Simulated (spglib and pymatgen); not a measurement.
```
CELL_PARAMETERS angstrom
      0.00000     4.61119     4.61119
      4.61119     0.00000     4.61119
      4.61119     4.61119     0.00000
ATOMIC_POSITIONS crystal
  Rb 0.75000 0.75000 0.75000
  Rb 0.25000 0.25000 0.25000
  Na 0.50000 0.50000 0.50000
  Ce 0.00000 0.00000 0.00000
  F  0.75147 0.24853 0.24853
  F  0.24853 0.75147 0.75147
  F  0.24853 0.75147 0.24853
  F  0.75147 0.24853 0.75147
  F  0.24853 0.24853 0.75147
  F  0.75147 0.75147 0.24853
```

Task: Write the same structure as an XYZ file.

Result: 
```xyz
10
Lattice="0.0000 4.6112 4.6112 4.6112 0.0000 4.6112 4.6112 4.6112 0.0000" Properties=species:S:1:pos:R:3 pbc="T T T"
Rb     6.9168     6.9168     6.9168
Rb     2.3056     2.3056     2.3056
Na     4.6112     4.6112     4.6112
Ce     0.0000     0.0000     0.0000
F      2.2920     4.6112     4.6112
F      6.9303     4.6112     4.6112
F      4.6112     2.2920     4.6112
F      4.6112     6.9303     4.6112
F      4.6112     4.6112     2.2920
F      4.6112     4.6112     6.9303
```

The structure is the DFT-relaxed one (GGA, GGA+U or r2SCAN) of Materials Project entry mp-1110664. Analysis: spglib and pymatgen, 0.01 Å.
